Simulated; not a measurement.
**Li3MnP2HO8: paramagnetic NMR shifts**

Aim: the shifts that the unpaired electrons of Mn give to the NMR lines of 7Li, 31P and 1H in Li3MnP2HO8 at 298 K.

Program: an electronic-structure code. Level of theory: DFT, r2SCAN, plane-wave PAW, default files (PAW set soft_2), collinear spin, scalar-relativistic. Results are calculated unless marked as measured.

**1. Set-up**

Symmetry: P2_1, No. 4, monoclinic system. The conventional cell has a = 4.960 Å, b = 8.423 Å, c = 7.770 Å, α = 90.00°, β = 103.70°, γ = 90.00°. Mn has 6 O at 2.14 to 2.31 Å nearest. Nearest to P lie 4 O at 1.52 to 1.61 Å. P has 4 O at 1.54 to 1.55 Å nearest. O has 1 P at 1.54 Å and 1 Li at 1.94 Å and 1 Mn at 2.14 Å nearest. Nearest to O lie 1 P at 1.53 Å and 2 Li at 2.00 to 2.10 Å and 1 Mn at 2.23 Å. Nearest to O lie 1 P at 1.53 Å and 2 Li at 2.08 to 2.13 Å and 1 Mn at 2.31 Å. Farther neighbours and most contacts between anions are not listed.

The cell is a computed entry of the Materials Project; it need not be the form that is stable at ambient conditions. The atoms were relaxed beforehand at this level of theory at fixed cell, with all moments parallel.

**2. Saturated spin state**

With all Mn moments parallel, the spin density at each nucleus is that of the fully magnetised paramagnet.

Input file input.yaml:

```yaml
crystal:
  lattice:
    - [4.959883, 0.0, 0.0]
    - [0.0, 8.423452, 0.0]
    - [-1.840577, 0.0, 7.549177]
  atoms:
    - { symbol: Mn, position: [0.2378073249, 1.0021399447, 0.7404264185], spin: 5.0 }
    - { symbol: Mn, position: [0.7621926751, 0.5021399447, 0.2595735815], spin: 5.0 }
    - { symbol: P, position: [0.3773246094, 0.3627211984, 0.5383168027] }
    - { symbol: P, position: [0.6226753906, 0.8627211984, 0.4616831973] }
    - { symbol: P, position: [0.8754016746, 0.1344819884, 0.0306960415] }
    - { symbol: P, position: [0.1245983254, 0.6344819884, 0.9693039585] }
    - { symbol: O, position: [0.3683578185, 0.5376653197, 0.0792010336] }
    - { symbol: O, position: [0.2150856364, 0.2130515564, 0.5634582736] }
    - { symbol: O, position: [0.3678559839, 0.8362031747, 0.5370089368] }
    - { symbol: O, position: [0.4928261625, 0.4213929265, 0.739217125] }
    - { symbol: O, position: [0.6316421815, 0.0376653197, 0.9207989664] }
    - { symbol: O, position: [0.7637155682, 0.2825201865, 0.1098809138] }
    - { symbol: O, position: [0.5071738375, 0.9213929265, 0.260782875] }
    - { symbol: O, position: [0.6321440161, 0.3362031747, 0.4629910632] }
    - { symbol: O, position: [0.9280222525, 0.6819633239, 0.0894586215] }
    - { symbol: O, position: [0.0304491326, 0.0348269638, 0.1917272173] }
    - { symbol: O, position: [0.7849143636, 0.7130515564, 0.4365417264] }
    - { symbol: O, position: [0.821656787, 0.9884944156, 0.558634545] }
    - { symbol: O, position: [0.9695508674, 0.5348269638, 0.8082727827] }
    - { symbol: O, position: [0.0719777475, 0.1819633239, 0.9105413785] }
    - { symbol: O, position: [0.2362844318, 0.7825201865, 0.8901190862] }
    - { symbol: O, position: [0.178343213, 0.4884944156, 0.441365455] }
    - { symbol: Li, position: [0.3932202073, 0.334037003, 0.9681067123] }
    - { symbol: Li, position: [0.6067797927, 0.834037003, 0.0318932877] }
    - { symbol: Li, position: [0.9348097423, 0.3135137624, 0.6977619692] }
    - { symbol: Li, position: [0.8714582332, 0.1534533787, 0.3824380638] }
    - { symbol: Li, position: [0.1285417668, 0.6534533787, 0.6175619362] }
    - { symbol: Li, position: [0.0651902577, 0.8135137624, 0.3022380308] }
    - { symbol: H, position: [0.326355341, 0.9870628573, 0.2302932295] }
    - { symbol: H, position: [0.673644659, 0.4870628573, 0.7697067705] }
magnetization:
  spin_polarized: true
kpoints:
  mp_grid: { grid: [5, 3, 3] }
scf:
  lower_state_search: "off"
  occupations: { method: fermi_dirac, width: 0.02 }
hamiltonian:
  xc: r2scan
output:
  efg:
    contact_densities: true
    quadrupole_moments_barn: { Mn: 0.33, O: -0.02558, Li: -0.0401, H: 0.00285783 }
  forces: false
  write_density: true
  write_potential: true
  elf: true
  volumetric_format: npy
```

On the command line:

```bash
$ dft run input.yaml --threads 4 --pin off --max-ram 16384MiB --backend cpu --events-out ev --progress --plain --runs-dir out
```

Numbers of over 12 decimals in the logs are rounded to 6 here.

What it wrote:

```text
[a pick of lines, long numbers rounded; other set-up, energy and force rows are left out]
Functional definition: r2SCAN
Crystal: 30 atoms, lattice volume = 315.400 Å³
Basis set: ecut = 500 eV, 7999 PW (Γ), exchange–correlation on 160×256×240 points (64 copies of the dense FFT grid, shifted against one another)
Symmetry: 2 space group operations
Magnetic group: BNS 4.7 (UNI 14), of the structure as read, at distance tolerance 6.8e-5 Å
k-points: 16 of 45 (time reversal used)
Functional: x = r2scan, c = r2scan; τ floored in thin density (d = 2e-4 eV/Å³)
SCF iter   1: F=-20654.940413 eV  HF=-21270.060662 eV  |F-HF|=6.15e2  |Δ(HF+E_count)|=         —  Δρ=3.17e-1 (↑9.12e-2 ↓3.17e-1)  dr2=6.66e2  dr2_τ=2.22e0  dr2_m=4.39e1  M=1.824 μB ∫|m|=2.142 μB  β_m=0.30  ethr=3.10e-3  ⟨swp⟩=6.9  Hψ=17678  notcnv=0  defer=139
preconditioner: auto → Kerker (q_TF=auto, 2.452 Å⁻¹)  [metal: Δε(μ)=0.008 eV  Ē_g=17.005 eV  σ=0.020 eV  W_gap=0.10  n_scr=72 (ndim 8)  ℏωp=24.6 eV  f_vac=0.008  D(μ)=18.29/eV (n_scr^D=170)]
SCF iter   2: F=-21213.428883 eV  HF=-21237.603907 eV  |F-HF|=2.42e1  |Δ(HF+E_count)|=    3.25e1  Δρ=6.11e-2 (↑6.11e-2 ↓5.84e-2)  dr2=3.56e1  dr2_τ=1.99e0  dr2_m=1.42e-1  M=10.000 μB ∫|m|=10.008 μB  β_m=0.30  ethr=3.10e-3  ⟨swp⟩=5.1  Hψ=10923  notcnv=0  defer=785  κ⁻¹=1.0e0(r=1)
preconditioner: auto → Resta (q_TF=auto, 2.452 Å⁻¹)  ε∞=3.0  [insulator: Δε(μ)=2.739 eV  Ē_g=16.690 eV  σ=0.020 eV  W_gap=1.00  n_scr=72 (ndim 8)  ℏωp=23.8 eV  f_vac=0.006  D(μ)=0.00/eV (n_scr^D=0)  ε∞_Penn≈3.0]
SCF iter   3: F=-21227.275719 eV  HF=-21232.449490 eV  |F-HF|=5.17e0  |Δ(HF+E_count)|=    5.15e0  Δρ=3.48e-2 (↑3.09e-2 ↓3.48e-2)  dr2=1.11e1  dr2_τ=1.92e-1  dr2_m=1.19e-1  M=10.000 μB ∫|m|=10.008 μB  β_m=1.20  ethr=3.10e-3  ⟨swp⟩=3.3  Hψ=7533  notcnv=0  defer=856
SCF iter   4: F=-21231.039077 eV  HF=-21231.556471 eV  |F-HF|=5.17e-1  |Δ(HF+E_count)|=   8.93e-1  Δρ=1.94e-2 (↑1.83e-2 ↓1.94e-2)  dr2=3.78e0  dr2_τ=6.81e-2  dr2_m=6.20e-3  M=10.000 μB ∫|m|=10.042 μB  β_m=1.20  ethr=3.10e-3  ⟨swp⟩=3.1  Hψ=7370  notcnv=0  defer=861  κ⁻¹=1.0e0(r=1)
SCF iter   5: F=-21232.100358 eV  HF=-21232.003441 eV  |F-HF|=9.69e-2  |Δ(HF+E_count)|=   4.47e-1  Δρ=9.60e-3 (↑9.60e-3 ↓9.41e-3)  dr2=8.02e-1  dr2_τ=1.27e-2  dr2_m=6.34e-3  M=10.000 μB ∫|m|=10.051 μB  β_m=1.20  ethr=2.27e-3  ⟨swp⟩=3.4  Hψ=7479  notcnv=0  defer=861  κ⁻¹=3.1e-2(r=2)
SCF iter   6: F=-21232.234152 eV  HF=-21232.181393 eV  |F-HF|=5.28e-2  |Δ(HF+E_count)|=   1.78e-1  Δρ=5.29e-3 (↑5.29e-3 ↓4.08e-3)  dr2=1.49e-1  dr2_τ=2.20e-3  dr2_m=2.50e-2  M=10.000 μB ∫|m|=10.041 μB  β_m=1.20  ethr=4.83e-4  ⟨swp⟩=3.8  Hψ=6332  notcnv=0  defer=861  κ⁻¹=2.4e-2(r=3)
SCF iter   7: F=-21232.240108 eV  HF=-21232.244434 eV  |F-HF|=4.33e-3  |Δ(HF+E_count)|=   6.30e-2  Δρ=1.69e-3 (↑1.69e-3 ↓1.52e-3)  dr2=3.68e-2  dr2_τ=4.61e-4  dr2_m=1.84e-4  M=10.000 μB ∫|m|=10.037 μB  β_m=1.20  ethr=8.97e-5  ⟨swp⟩=3.3  Hψ=6958  notcnv=0  defer=861  κ⁻¹=4.6e-3(r=4)
SCF iter   8: F=-21232.244056 eV  HF=-21232.243857 eV  |F-HF|=1.99e-4  |Δ(HF+E_count)|=   5.77e-4  Δρ=1.04e-3 (↑1.04e-3 ↓9.99e-4)  dr2=1.39e-2  dr2_τ=1.63e-4  dr2_m=1.58e-5  M=10.000 μB ∫|m|=10.037 μB  β_m=1.20  ethr=2.22e-5  ⟨swp⟩=2.6  Hψ=3466  notcnv=0  defer=861  κ⁻¹=1.0e-3(r=5)
SCF iter   9: F=-21232.246758 eV  HF=-21232.245077 eV  |F-HF|=1.68e-3  |Δ(HF+E_count)|=   1.22e-3  Δρ=4.72e-4 (↑4.72e-4 ↓4.62e-4)  dr2=1.64e-3  dr2_τ=3.98e-5  dr2_m=4.85e-6  M=10.000 μB ∫|m|=10.037 μB  β_m=1.20  ethr=8.40e-6  ⟨swp⟩=2.8  Hψ=5659  notcnv=0  defer=861  κ⁻¹=8.3e-5(r=6)
SCF iter  10: F=-21232.246942 eV  HF=-21232.246267 eV  |F-HF|=6.76e-4  |Δ(HF+E_count)|=   1.19e-3  Δρ=2.79e-4 (↑2.79e-4 ↓2.78e-4)  dr2=5.98e-4  dr2_τ=1.68e-5  dr2_m=1.43e-6  M=10.000 μB ∫|m|=10.037 μB  β_m=1.20  ethr=9.90e-7  ⟨swp⟩=2.3  Hψ=5319  notcnv=0  defer=860  κ⁻¹=5.1e-5(r=7)
SCF iter  11: F=-21232.247006 eV  HF=-21232.247004 eV  |F-HF|=2.51e-6  |Δ(HF+E_count)|=   7.37e-4  Δρ=1.14e-4 (↑1.14e-4 ↓8.80e-5)  dr2=9.54e-5  dr2_τ=2.02e-6  dr2_m=2.94e-6  M=10.000 μB ∫|m|=10.037 μB  β_m=1.20  ethr=3.60e-7  ⟨swp⟩=2.0  Hψ=5936  notcnv=0  defer=860  κ⁻¹=5.5e-6(r=8)
SCF iter  12: F=-21232.247029 eV  HF=-21232.247024 eV  |F-HF|=4.28e-6  |Δ(HF+E_count)|=   2.09e-5  Δρ=3.56e-5 (↑3.56e-5 ↓3.49e-5)  dr2=1.31e-5  dr2_τ=2.63e-7  dr2_m=1.40e-7  M=10.000 μB ∫|m|=10.037 μB  β_m=1.20  ethr=5.75e-8  ⟨swp⟩=2.1  Hψ=5479  notcnv=0  defer=860  κ⁻¹=3.5e-6(r=8)
SCF iter  13: F=-21232.247032 eV  HF=-21232.247025 eV  |F-HF|=6.59e-6  |Δ(HF+E_count)|=   8.45e-7  Δρ=2.24e-5 (↑2.22e-5 ↓2.24e-5)  dr2=4.43e-6  dr2_τ=9.18e-8  dr2_m=2.15e-8  M=10.000 μB ∫|m|=10.037 μB  β_m=1.20  ethr=7.89e-9  ⟨swp⟩=2.5  Hψ=5204  notcnv=0  defer=860  κ⁻¹=3.4e-6(r=8)
SCF iter  14: F=-21232.247034 eV  HF=-21232.247032 eV  |F-HF|=1.71e-6  |Δ(HF+E_count)|=   6.60e-6  Δρ=1.08e-5 (↑1.08e-5 ↓1.00e-5)  dr2=9.65e-7  dr2_τ=2.02e-8  dr2_m=8.40e-9  M=10.000 μB ∫|m|=10.037 μB  β_m=1.20  ethr=2.67e-9  ⟨swp⟩=2.2  Hψ=5548  notcnv=0  defer=860  κ⁻¹=3.8e-6(r=8)
SCF iter  15: F=-21232.247034 eV  HF=-21232.247034 eV  |F-HF|=1.17e-7  |Δ(HF+E_count)|=   1.79e-6  Δρ=6.23e-6 (↑6.23e-6 ↓4.75e-6)  dr2=3.14e-7  dr2_τ=3.68e-9  dr2_m=5.70e-9  M=10.000 μB ∫|m|=10.037 μB  β_m=1.20  ethr=5.82e-10  ⟨swp⟩=2.3  Hψ=5653  notcnv=0  defer=860  κ⁻¹=5.8e-6(r=8)
[...]
atom  12  O  V_zz =    +9.618368   η = 0.0499   by run symmetry: allowed   C_q = -5.9492 MHz
            electrostatic potential = -620.095674 V   contact ρ = 2150.495892 e/Å³   contact ρ_s (e/Å³): all electrons +0.603901, valence +0.635213
  atom  13  O  V_zz =   +10.720809   η = 0.7240   by run symmetry: allowed   C_q = -6.6311 MHz
            electrostatic potential = -618.912773 V   contact ρ = 2150.064238 e/Å³   contact ρ_s (e/Å³): all electrons +0.025473, valence +0.030001
  atom  14  O  V_zz =    +8.571055   η = 0.1510   by run symmetry: allowed   C_q = -5.3014 MHz
            electrostatic potential = -619.717236 V   contact ρ = 2151.074145 e/Å³   contact ρ_s (e/Å³): all electrons +0.441760, valence +0.464367
  atom  15  O  V_zz =    +8.979786   η = 0.1825   by run symmetry: allowed   C_q = -5.5542 MHz
            electrostatic potential = -619.930598 V   contact ρ = 2150.591448 e/Å³   contact ρ_s (e/Å³): all electrons +0.456717, valence +0.488393
  atom  16  O  V_zz =    +9.092293   η = 0.2734   by run symmetry: allowed   C_q = -5.6238 MHz
            electrostatic potential = -620.136778 V   contact ρ = 2150.630788 e/Å³   contact ρ_s (e/Å³): all electrons +0.026593, valence +0.031784
  atom  17  O  V_zz =    +8.742041   η = 0.0433   by run symmetry: allowed   C_q = -5.4071 MHz
            electrostatic potential = -619.802793 V   contact ρ = 2150.791767 e/Å³   contact ρ_s (e/Å³): all electrons +0.531544, valence +0.552687
  atom  18  O  V_zz =    +8.793818   η = 0.2687   by run symmetry: allowed   C_q = -5.4392 MHz
            electrostatic potential = -620.031529 V   contact ρ = 2151.122035 e/Å³   contact ρ_s (e/Å³): all electrons +0.519775, valence +0.543275
  atom  19  O  V_zz =    +9.092293   η = 0.2734   by run symmetry: allowed   C_q = -5.6238 MHz
            electrostatic potential = -620.136778 V   contact ρ = 2150.630788 e/Å³   contact ρ_s (e/Å³): all electrons +0.026593, valence +0.031784
  atom  20  O  V_zz =    +8.979786   η = 0.1825   by run symmetry: allowed   C_q = -5.5542 MHz
            electrostatic potential = -619.930598 V   contact ρ = 2150.591448 e/Å³   contact ρ_s (e/Å³): all electrons +0.456717, valence +0.488393
  atom  21  O  V_zz =    +9.618368   η = 0.0499   by run symmetry: allowed   C_q = -5.9492 MHz
            electrostatic potential = -620.095674 V   contact ρ = 2150.495892 e/Å³   contact ρ_s (e/Å³): all electrons +0.603901, valence +0.635213
  atom  22  O  V_zz =    +8.793818   η = 0.2687   by run symmetry: allowed   C_q = -5.4392 MHz
            electrostatic potential = -620.031529 V   contact ρ = 2151.122035 e/Å³   contact ρ_s (e/Å³): all electrons +0.519775, valence +0.543275
  atom  23  Li V_zz =    +0.120066   η = 0.7046   by run symmetry: allowed   C_q = -0.1164 MHz
            electrostatic potential = -168.840563 V   contact ρ = 94.095004 e/Å³   contact ρ_s (e/Å³): all electrons +0.000808, valence +0.000753
  atom  24  Li V_zz =    +0.120066   η = 0.7046   by run symmetry: allowed   C_q = -0.1164 MHz
            electrostatic potential = -168.840563 V   contact ρ = 94.095004 e/Å³   contact ρ_s (e/Å³): all electrons +0.000808, valence +0.000753
  atom  25  Li V_zz =    +0.202447   η = 0.7885   by run symmetry: allowed   C_q = -0.1963 MHz
            electrostatic potential = -168.100750 V   contact ρ = 94.033090 e/Å³   contact ρ_s (e/Å³): all electrons -0.000639, valence -0.000647
  atom  26  Li V_zz =    +0.086411   η = 0.7000   by run symmetry: allowed   C_q = -0.0838 MHz
            electrostatic potential = -168.498243 V   contact ρ = 93.995770 e/Å³   contact ρ_s (e/Å³): all electrons +0.000952, valence +0.000916
  atom  27  Li V_zz =    +0.086411   η = 0.7000   by run symmetry: allowed   C_q = -0.0838 MHz
            electrostatic potential = -168.498243 V   contact ρ = 93.995770 e/Å³   contact ρ_s (e/Å³): all electrons +0.000952, valence +0.000916
  atom  28  Li V_zz =    +0.202447   η = 0.7885   by run symmetry: allowed   C_q = -0.1963 MHz
            electrostatic potential = -168.100750 V   contact ρ = 94.033090 e/Å³   contact ρ_s (e/Å³): all electrons -0.000639, valence -0.000647
  atom  29  H  V_zz =    +1.815737   η = 0.1542   by run symmetry: allowed   C_q = +0.1255 MHz
            electrostatic potential = -36.548830 V   contact ρ = 2.439931 e/Å³   contact ρ_s (e/Å³): all electrons +0.000034, valence +0.000031
  atom  30  H  V_zz =    +1.815737   η = 0.1542   by run symmetry: allowed   C_q = +0.1255 MHz
            electrostatic potential = -36.548830 V   contact ρ = 2.439931 e/Å³   contact ρ_s (e/Å³): all electrons +0.000034, valence +0.000031
--- Band table (eV; the first three rows and the last of 32) ---
  k-point 0 ↑: bands = ["-78.8454", "-78.8454", "-46.3635", "-46.3635", "-46.3523", "-46.3523", "-46.3153", "-46.3153", "-40.9845", "-40.9845", "-40.5583", "-40.5583", "-40.2965", "-40.2964", "-18.2515", "-18.1699", "-17.4204", "-17.3658", "-16.2490", "-16.2049", "-15.4509", "-15.4057", "-15.2934", "-15.1276", "-15.0704", "-15.0206", "-14.8865", "-14.8483", "-14.7952", "-14.7687", "-5.6691", "-5.3714", "-4.0821", "-3 [...]
  k-point 1 ↑: bands = ["-78.8454", "-78.8454", "-46.3635", "-46.3635", "-46.3523", "-46.3523", "-46.3153", "-46.3153", "-40.9845", "-40.9845", "-40.5583", "-40.5583", "-40.2965", "-40.2964", "-18.2388", "-18.1750", "-17.4391", "-17.3680", "-16.2520", "-16.1806", "-15.4494", "-15.4051", "-15.2951", "-15.1276", "-15.0845", "-15.0156", "-14.8819", "-14.8476", "-14.7989", "-14.7694", "-5.6023", "-5.3774", "-4.2215", "-4 [...]
  k-point 2 ↑: bands = ["-78.8454", "-78.8454", "-46.3635", "-46.3635", "-46.3523", "-46.3523", "-46.3153", "-46.3153", "-40.9845", "-40.9845", "-40.5583", "-40.5583", "-40.2965", "-40.2964", "-18.2313", "-18.1905", "-17.4078", "-17.3807", "-16.2395", "-16.2176", "-15.4346", "-15.4135", "-15.2529", "-15.1685", "-15.0602", "-15.0358", "-14.8602", "-14.8360", "-14.8044", "-14.7961", "-5.5841", "-5.4340", "-4.1011", "-4 [...]
  k-point 15 ↓: bands = ["-72.2892", "-72.2892", "-40.9845", "-40.9845", "-40.5581", "-40.5581", "-40.2967", "-40.2966", "-39.8595", "-39.8595", "-39.8280", "-39.8280", "-39.7772", "-39.7772", "-18.1458", "-18.1291", "-17.3385", "-17.3162", "-16.1724", "-16.1477", "-15.4948", "-15.4598", "-15.1964", "-15.1402", "-15.0297", "-15.0003", "-14.8480", "-14.8392", "-14.7758", "-14.7540", "-5.4345", "-5.3992", "-3.9715", "- [...]
[key lines of the parts left out:]
SCF converged after 16 iterations
Magnetization: 10.0000 μB (88.0000 up, 78.0000 down)
Free energy (F): -21232.247034 eV
Fermi energy:    6.975907 eV
```

Wall time 4.7 min (4 threads of Arm Neoverse N1, shared host); peak memory 2.4 GiB.

The cell holds 10.00 μB on 2 Mn, so S = 2.50. The contact field is B = (2μ₀/3) μB ρ_s, 7.769 T for 1 e/Å³, and A_iso = γB/(2πS) sums over all ions. The valence part leaves out the polarisation of the shells that the files keep in the core (H has none; for Li and Na most or all inner electrons count as valence):

| site | atom | atoms in cell | links to Mn | field (T) | valence part (T) | A_iso (MHz) |
| --- | --- | --- | --- | --- | --- | --- |
| Li(1) | 23 | 2 | 2 Mn through links of 89 to 91° (2) and 100° (1) | 0.00627 | 0.00585 | 0.0415 |
| Li(2) | 25 | 2 | 2 Mn through links of 88 to 89° (2) and 113° (1) | -0.00497 | -0.00503 | -0.0329 |
| Li(3) | 26 | 2 | 2 Mn through links of 87 to 88° (2) and 98° (2) | 0.00740 | 0.00712 | 0.0490 |
| P(1) | 3 | 2 | 3 Mn through links of 124° (1) and 139 to 141° (2) | 2.22 | 2.12 | 15.3 |
| P(2) | 5 | 2 | 3 Mn through links of 123° (1) and 156 to 160° (2) | 3.16 | 3.03 | 21.8 |
| H | 29 | 2 | no Mn linked through a nearest anion | 2.7e-4 | 2.4e-4 | 0.00453 |
| O(1) | 7 | 2 | bonded to 1 Mn at 2.14 Å | 4.49 | 4.76 | -10.4 |
| O(2) | 8 | 2 | bonded to 1 Mn at 2.23 Å | 4.13 | 4.29 | -9.54 |
| O(3) | 9 | 2 | bonded to 1 Mn at 2.31 Å | 3.43 | 3.61 | -7.93 |
| O(4) | 10 | 2 | no Mn within 3.2 Å | 0.198 | 0.233 | -0.457 |
| O(5) | 12 | 2 | bonded to 1 Mn at 2.19 Å | 4.69 | 4.94 | -10.8 |
| O(6) | 15 | 2 | bonded to 1 Mn at 2.29 Å | 3.55 | 3.79 | -8.20 |
| O(7) | 16 | 2 | no Mn within 3.2 Å | 0.207 | 0.247 | -0.477 |
| O(8) | 18 | 2 | bonded to 1 Mn at 2.21 Å | 4.04 | 4.22 | -9.33 |

Spin density in the bc plane at fractional x = 0.368, with atoms of P and O and Li within 0.2 Å of it.

Ten even steps from '0' (-0.01 × 1e-1 e/Å³) to '9' (9.40 × 1e-1 e/Å³), each cell a mean:
```
000000000000000000000000
000000000000000000000000
100000000000000000000000
320000000000000000000013
951000000000000000000027
951000000000000000000027
421000000000000000000013
100000000000000000000001
000000000000000000000000
000000000000000000000000
000000000000000000000000
000000000000000000000000
000000000000000000000000
000000000000000000000000
000000000000000000000000
000000000000000000000000
000000000000000000000000
000000000000000000000000
000000000000000000000000
000000000000000000000000
000000000000000000000000
000000000000000000000000
```
Columns run along b (8.4 Å), rows up along c (7.8 Å). Atoms in or near the plane, at fractional coordinates: P at (0.36, 0.54), O at (0.54, 0.08), O at (0.84, 0.54), Li at (0.33, 0.97).

(Continued in part 2 of 2.)

[Logs are printed without paths, hosts, clocks, repeated set-up lines and the standing remarks that a program may print on its own settings, such as how far it seeks lower states.]

[Hosts, paths, dates, database ids (printed as entryN), source tags and the programs' standing remarks are cut or masked in the printed files.]
